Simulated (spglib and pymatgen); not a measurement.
**Y$_{2}$MgGa$_{2}$ in P4/mbm**

Space group P4/mbm (No. 127); a = 7.4141 Å, b = 7.4141 Å, c = 4.2360 Å, α = 90.00°, β = 90.00°, γ = 90.00°

```
atom  site  symmetry       x       y       z
----  ----  --------  ------  ------  ------
Y       4h      m.2m  0.1741  0.3259  0.5000
Mg      2a     4/m..  0.0000  0.0000  0.0000
Ga      4g      m.2m  0.3774  0.1226  0.0000
```

**Question.** What layers does a cut along (001) meet, and what is the surface unit cell?

**Answer.** Surface mesh 7.414 Å × 7.414 Å, angle 90.0°, area 54.97 Å². The stacking repeats (up to a lateral shift) every 4.236 Å. Layers (atoms within 0.1 Å grouped), per mesh:

```tsv
layer	height (Å)	atoms	gap to next (Å)
1	0.00	Y4	2.12
2	2.12	Ga4 Mg2	2.12
```

Structure: Materials Project mp-1205744, relaxed with DFT. Worked out with spglib and pymatgen to 0.01 Å.
